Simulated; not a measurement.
## Unnamed-code run on BaZrSe3 (P6_3/mmc, 10 atoms in the cell): self-consistent single point

Level of theory: PBEsol, default PAW files made with PBE (plane waves; the unnamed code).

Input as run:

Input for the unnamed code:
```yaml
# BaZrSe3
crystal:
  lattice:
    - [7.877171, 0.000000, 0.000000]
    - [-3.938586, 6.821830, 0.000000]
    - [0.000000, 0.000000, 6.729874]
  atoms:
    - { symbol: Ba, position_ang: [-0.000004, 4.547889, 5.047405] }
    - { symbol: Ba, position_ang: [3.938589, 2.273941, 1.682468] }
    - { symbol: Zr, position_ang: [0.000000, 0.000000, 0.000000] }
    - { symbol: Zr, position_ang: [0.000000, 0.000000, 3.364937] }
    - { symbol: Se, position_ang: [-0.000000, 1.994703, 1.682468] }
    - { symbol: Se, position_ang: [2.211121, 5.824478, 1.682468] }
    - { symbol: Se, position_ang: [-2.211122, 5.824478, 1.682468] }
    - { symbol: Se, position_ang: [3.938585, 4.827127, 5.047405] }
    - { symbol: Se, position_ang: [1.727464, 0.997352, 5.047405] }
    - { symbol: Se, position_ang: [6.149707, 0.997352, 5.047405] }
basis:
  ecutwfc: 420.0
kpoints:
  mp_grid:
    grid: [3, 3, 3]
hamiltonian:
  xc: pbesol
  pseudopotentials:
    kind: paw
scf:
  occupations:
    method: methfessel_paxton
    width: 0.272
output:
  forces: true
  eigenvalues: true
  stress: true
```

Output (repeated stretches shortened):

```
WARN the atoms were moved onto the symmetric positions of the space group found under crystal.symmetry.tolerance 1.0e-5 (fractional …
WARN dft: RAYON_NUM_THREADS=1 ignored (pool sized by the plan → 1); use --threads N
Pseudopotentials: kind: paw
Pseudopotential: Ba, paw, valence charge 10
Pseudopotential: Zr, paw, valence charge 12
Pseudopotential: Se, paw, valence charge 16
Crystal: 10 atoms, lattice volume = 361.641 Å³
Basis set: ecut = 420 eV, 7073 PW (Γ), exchange–correlation on 108×108×90 points (8 copies of the dense FFT grid, shifted against one another)
Bands: 84, of which v1, the nominal top of the filled ones, is band 70 counted from 1 (69 counted from 0)
Symmetry: 24 space group operations
Space group: P63/mmc (ITA 194), of the structure as read, at distance tolerance 7.1e-5 Å
k-points: 6 of 27
PAW frozen core: Ba, regenerated for the run's functional, and the local potential with it
PAW frozen core: Zr, regenerated for the run's functional, and the local potential with it
PAW frozen core: Se, regenerated for the run's functional, and the local potential with it
Initial density: superposition of atomic densities (neutral atoms: chi_scale 0, normalization atom), corrected by the library's trained network
Initial wavefunctions: pseudopotential atomic-orbital guess
Eigensolver: davidson
Functional: x = pbesol(κ = 0.804, μ = 0.12345679012345678), c = pbesol(β = 0.046)
SCF iter   1: F=—  HF=-52540.999853 eV  |F-HF|=—  |Δ(HF+E_count)|=         —  Δρ=2.18e-3  dr2=3.29e-2  ethr=1.77e-3  ⟨swp⟩=7.3  Hψ=2032  notcnv=0
all-band conjugate gradients solve this SCF's bands
preconditioner: auto → Resta (q_TF=auto, 2.329 Å⁻¹)
SCF iter   2: F=—  HF=-52541.000566 eV  |F-HF|=—  |Δ(HF+E_count)|=   7.13e-4  S|Δr|=    0.00e0  Δρ=1.23e-3  dr2=8.67e-3  ethr=2.35e-5  ⟨swp⟩=2.2  Hψ=863  notcnv=0
SCF iter   3: F=—  HF=-52541.000198 eV  |F-HF|=—  |Δ(HF+E_count)|=   3.68e-4  S|Δr|=    0.00e0  Δρ=6.67e-4  dr2=2.43e-3  ethr=6.20e-6  ⟨swp⟩=2.0  Hψ=538  notcnv=0
SCF iter   4: F=—  HF=-52541.000391 eV  |F-HF|=—  |Δ(HF+E_count)|=   1.93e-4  S|Δr|=    0.00e0  Δρ=2.40e-4  dr2=2.82e-4  ethr=1.73e-6  ⟨swp⟩=2.0  Hψ=566  notcnv=0
SCF iter   5: F=—  HF=-52541.000413 eV  |F-HF|=—  |Δ(HF+E_count)|=   2.20e-5  S|Δr|=    0.00e0  Δρ=5.48e-5  dr2=2.09e-5  ethr=2.01e-7  ⟨swp⟩=2.3  Hψ=911  notcnv=0
SCF iter   6: F=—  HF=-52541.000547 eV  |F-HF|=—  |Δ(HF+E_count)|=   1.35e-4  S|Δr|=    0.00e0  Δρ=2.18e-5  dr2=3.76e-6  ethr=1.49e-8  ⟨swp⟩=2.0  Hψ=886  notcnv=0
SCF iter   7: F=—  HF=-52541.000546 eV  |F-HF|=—  |Δ(HF+E_count)|=   1.29e-6  S|Δr|=    0.00e0  Δρ=7.66e-6  dr2=3.36e-7  ethr=2.69e-9  ⟨swp⟩=2.0  Hψ=872  notcnv=0
SCF iter   8: F=-52541.000546 eV  HF=-52541.000546 eV  |F-HF|=7.51e-9  |Δ(HF+E_count)|=   3.32e-7  S|Δr|=    0.00e0  Δρ=1.90e-6  dr2=3.01e-8  ethr=7.14e-11  ⟨swp⟩=10.5  Hψ=2574  notcnv=0
SCF 1 converged in 8 iterations: F = -52541.000546 eV  dr2 = 3.01e-8
SCF converged after 8 iterations
Stability not checked (fill_not_monotonic)
Free energy (F): -52541.000546 eV
Harris-Foulkes:  -52541.000546 eV  (|F-HF|=7.51e-9)
Internal energy: -52541.045667 eV  (E = F + TS)
E sigma→0 (E₀):  -52541.011827 eV
Entropy (-TS):   0.045121 eV (4.512 meV/atom)
Fermi energy:    6.103865 eV
Step filling:    the computed levels leave a gap of 0.2450 eV = 0.9 smearing widths
--- Per-component energies (eV) ---
  E_band       = -2960.377136
  E_kinetic    = 1714.538207
  E_local      = -22818.698505  (includes V_loc(G=0)·N_el)
  E_nonlocal   = -3285.821029
  E_hartree    = 10796.676568
  E_xc         = -1275.716235
  E_vxc        = -1241.387418  (∫ρ·V_xc dr)
  E_paw        = -27283.215490  (= ΣΔE_a)
  E_vpaw       = 1077.659358  (= ΣTr[D̂ρ^β])
  E_aug_tail   = -0.003512  (compensation charges beyond the density's cutoff)
  E_ewald      = -10395.490681
  E_core_change = 6.685010  (= ΣΔE_core)
  E_smearing   = 0.045121  (= −TS)
  E_closure    = -0.000000  (closes the sum)
  Σ components = -52541.000546   (vs F -52541.000546, Δ=0.00e0)
--- Forces (eV/Å), atoms counted from 1 ---
  atom   1  Ba     0.00000000    -0.00000000     0.00000000
  atom   2  Ba    -0.00000000     0.00000000     0.00000000
  atom   3  Zr     0.00000000     0.00000000    -0.00000000
  atom   4  Zr     0.00000000     0.00000000     0.00000000
  atom   5  Se    -0.00000007     1.86701051     0.00000000
  atom   6  Se    -1.61687850    -0.93350532     0.00000000
  atom   7  Se     1.61687857    -0.93350520     0.00000000
  atom   8  Se     0.00000007    -1.86701051     0.00000000
  atom   9  Se     1.61687850     0.93350532     0.00000000
  atom  10  Se    -1.61687857     0.93350520     0.00000000
  max |Σ_I F_I| component: 5.55e-16 eV/Å
--- Stress (GPa, compression-positive) ---
       -0.973598       0.000000       0.000000
        0.000000      -0.973598       0.000000
        0.000000       0.000000      -0.677327
  P = ⅓ Tr σ = -0.8748 GPa (-8.748 kbar)
  The stress holds the Pulay correction. Without it, at fixed plane waves, as pw.x and ABINIT print it: P = -0.8859 GPa
--- Band table (eV; the first three rows and the last of 6) ---
  k-point 0: bands = ["-42.8880", "-42.8610", "-40.4067", "-40.4064", "-40.4064", "-40.4059", "-40.4059", "-40.4018", "-40.4010", "-40.4010", "-40.4009", "-40.4009", "-40.4005", "-40.3993", "-40.3982", "-40.3982", "-40.3982", "-40.3982", "-40.3970", [...]
  k-point 1: bands = ["-42.8812", "-42.8677", "-40.4063", "-40.4063", "-40.4060", "-40.4060", "-40.4057", "-40.4034", "-40.4010", "-40.4010", "-40.4009", "-40.4009", "-40.3998", "-40.3994", "-40.3982", "-40.3982", "-40.3982", "-40.3982", "-40.3969", [...]
  k-point 2: bands = ["-42.8880", "-42.8610", "-40.4067", "-40.4064", "-40.4064", "-40.4059", "-40.4059", "-40.4018", "-40.4010", "-40.4010", "-40.4009", "-40.4009", "-40.4005", "-40.3993", "-40.3982", "-40.3982", "-40.3982", "-40.3982", "-40.3970", [...]
  k-point 5: bands = ["-42.8812", "-42.8677", "-40.4063", "-40.4063", "-40.4061", "-40.4061", "-40.4057", "-40.4034", "-40.4010", "-40.4010", "-40.4009", "-40.4009", "-40.3998", "-40.3994", "-40.3982", "-40.3982", "-40.3982", "-40.3982", "-40.3970", [...]
```

The run converged in 8 iterations.

The starting cell was generated: these elements placed on a structure prototype, without a prior relaxation; it need not be a known phase or ordering of this composition. Its lattice was rescaled by a random factor within 2.5 % of one. Forces in this geometry exceed 1 eV/Å. The unnamed code's pressure includes its estimate of the finite-basis (Pulay) stress.
